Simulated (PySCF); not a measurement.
Gas-phase reaction: BH3 + 2 BCl = BHCl2 + 2 BH

Energies from PySCF, thermal terms from the rigid-rotor harmonic-oscillator model, ideal gas at 1 bar. † marks an energy on the PBE0/def2-TZVP geometry and frequencies; other levels use their own. MP2 freezes the core. 6-31G* has spherical d functions here. All species are closed-shell singlets. B3LYP is the form with VWN-RPA correlation. MP2 isn't extrapolated to the basis-set limit.

```json
[
 {"level": "B3LYP/6-31G*", "ΔH°(298 K), kJ": "[?]"},
 {"level": "B3LYP/def2-TZVP†", "ΔH°(298 K), kJ": "185"},
 {"level": "BLYP/def2-TZVP†", "ΔH°(298 K), kJ": "194"},
 {"level": "HF/6-31G*", "ΔH°(298 K), kJ": "150"},
 {"level": "HF/def2-TZVP†", "ΔH°(298 K), kJ": "[?]"},
 {"level": "M06-2X/def2-TZVP†", "ΔH°(298 K), kJ": "[?]"},
 {"level": "MP2/def2-SVP†", "ΔH°(298 K), kJ": "[?]"},
 {"level": "MP2/def2-TZVPP†", "ΔH°(298 K), kJ": "178"},
 {"level": "PBE0/def2-SVP†", "ΔH°(298 K), kJ": "181"},
 {"level": "r2SCAN/def2-TZVP†", "ΔH°(298 K), kJ": "200"}
]
```

Task: Some entries are withheld; supply them.

Result: 
- B3LYP/6-31G*, ΔH°(298 K), kJ: 183
- HF/def2-TZVP†, ΔH°(298 K), kJ: 152
- M06-2X/def2-TZVP†, ΔH°(298 K), kJ: 178
- MP2/def2-SVP†, ΔH°(298 K), kJ: 179
